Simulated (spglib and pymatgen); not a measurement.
The cell below is in an arbitrary setting: basis, origin, orientation and order of atoms are not standard.

```yaml
crystal:
  lattice:
    - [-2.01168, 8.09196, -3.95417]
    - [0.00000, 16.18393, 3.95417]
    - [2.01168, -8.09196, 0.00000]
  atoms:
    - { symbol: Co, position: [0.41334, 0.22037, 0.23903] }
    - { symbol: Co, position: [0.27234, 0.57937, 0.09803] }
    - { symbol: Si, position: [0.54955, 0.35658, 0.37524] }
    - { symbol: Si, position: [0.84266, 0.64969, 0.66835] }
    - { symbol: Si, position: [0.84302, 0.15005, 0.66871] }
    - { symbol: Si, position: [0.13613, 0.44316, 0.96182] }
    - { symbol: Y, position: [0.20100, 0.00803, 0.02669] }
    - { symbol: Y, position: [0.48468, 0.79171, 0.31037] }
```

Question: Determine the space group and list the independent atoms.

Answer: Orthorhombic, point group mmm, Pearson symbol oS16; the primitive cell holds 8 atoms. Sites, in one of the equivalent choices of origin:

Space group Cmcm (No. 63); a = 4.023 Å, b = 16.184 Å, c = 3.954 Å, α = β = γ = 90.00°

```csv
atom,site,symmetry,x,y,z
Y,4c,m2m,0.0000,0.1082,0.2500
Co,4c,m2m,0.0000,0.3205,0.2500
Si,4c,m2m,0.0000,0.4567,0.2500
Si,4c,m2m,0.0000,0.2502,0.7500
```

Structure: Materials Project mp-1078782, relaxed with DFT. Worked out with spglib and pymatgen to 0.01 Å.
